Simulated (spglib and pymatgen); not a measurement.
## Rb$_{2}$ZrO$_{3}$ structure problem

```
Rb2ZrO3
1.0
    3.39182    -6.52067     0.00000
    3.39182     6.52067     0.00000
   -0.91976     0.00000     5.88570
Rb Zr O
4 2 6
Direct
  0.61538   0.43878   0.51722
  0.43878   0.61538   0.01722
  0.23725   0.75189   0.52192
  0.75189   0.23725   0.02192
  0.98805   0.08837   0.53722
  0.08837   0.98805   0.03722
  0.25908   0.19164   0.77260
  0.19164   0.25908   0.27260
  0.87123   0.27143   0.56829
  0.27143   0.87123   0.06829
  0.81880   0.86568   0.78056
  0.86568   0.81880   0.28056
```

Problem. Compute the reciprocal basis b1, b2, b3 (a_i·b_j = 2π δ_ij).

Solution. rows in 1/Å:
```
 0.9262  -0.4818   0.1447
 0.9262   0.4818   0.1447
 0.0000   0.0000   1.0675
```

Zone volume 0.9528 Å⁻³.

Problem. How many irreducible k-points remain of a Γ-centred 8×8×8 mesh, with time reversal?

Solution. 150 of 512.

Coordinates from mp-752401 of the Materials Project (computed, not measured). By spglib and pymatgen, symprec 0.01 Å.
